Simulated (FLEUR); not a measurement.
**How far to go with the k-point mesh at a smearing width of 0.05 eV: Be (P-3m1, 2 atoms in the cell)**

```
CELL_PARAMETERS angstrom
      1.13928    -1.97328     0.00000
      1.13928     1.97328     0.00000
      0.00000     0.00000     3.56210
ATOMIC_POSITIONS crystal
  Be 0.33333 0.66667 0.26404
  Be 0.66667 0.33333 0.75000
```

Method of the run: FLEUR with PBE, all-electron FLAPW (FLEUR), scalar-relativistic valence.

Base settings: Kmax = 4.3 1/bohr; GmaxXC = 12.9 1/bohr; xcFunctional = pbe; jspins = 1; l_soc = F; mode = hist; fermiSmearingEnergy = 0.00367493 Htr; mesh (inpgen div1-3) = 8 8 4; inpgen gamma flag = true; Gmax = 12.9 1/bohr.

In this ladder: fermiSmearingEnergy = 0.00183747 Htr.

The second cell is the first with its lattice scaled by 0.98.

The starting cell has typed, rounded lattice constants, without a prior relaxation at this level. Its lattice was rescaled by up to half a per cent. One atom was moved a little off its site on purpose. Values depend on the basis (sphere radii, cutoffs, local orbitals), which need not be converged.

```csv
kpt_div,free energy less the last step's (meV/atom),energy of the compressed cell less the first (meV/atom)
6 6 3,52.65,9.17
7 7 4,54.16,9.86
8 8 5,7.73,7.56
10 10 6,11.93,8.35
12 12 7,-4.76,7.32
15 15 8,0.79,7.42
18 18 10,2.13,7.49
22 22 12,-0.13,7.47
26 26 15,-1.08,7.49
32 32 18,0.17,7.51
39 39 22,0.00,7.51
```

Coarsest kpt_div that holds the free energy within 0.5 meV/atom of the last step, with all finer ones: 32 32 18; the step before is off by 1.1 meV/atom.

Coarsest kpt_div that holds the energy of the compressed cell less the first within 1 meV/atom of the last step, with all finer ones: 8 8 5; the step before is off by 2.3 meV/atom.

The energy difference between the two cells stays within 1 meV/atom of the last step's from 8 8 5 on, the total only from 32 32 18 on: much of the error is common to both cells and cancels.
